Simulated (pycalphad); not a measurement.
Source of the numbers: pycalphad with the COST 507 light-alloy database (1999); pressure 1 atm. These are 1990s assessments: newer ones move some temperatures and phases. Amounts are mole fractions of atoms.

Task: Give the equilibrium state of Zn-2.015Sn (wt.%) at 630 K.

Result: hcp (Zn), fraction 0.976, with 0.38 Sn wt.%; liquid, fraction 0.024, with 52.1 Sn wt.%.

Task: Give the equilibrium state of Zn-2.015Sn (wt.%) at 410 K.

Result: 
```
T = 410.00 K, P = 101325 Pa, N = 1 mol of atoms
G = -17595 J/mol, H = 2901 J/mol, S = 49.99 J/(mol K)  (SER reference)
chemical potentials (J/mol): Zn -17551, Sn -21515
phase             fraction      x(Zn)      x(Sn)
HCP_ZN              0.9889     0.9999   0.000113
BCT_A5              0.0111     0.0041     0.9959
```

HCP_ZN is hcp (Zn); BCT_A5 is bct (Sn).
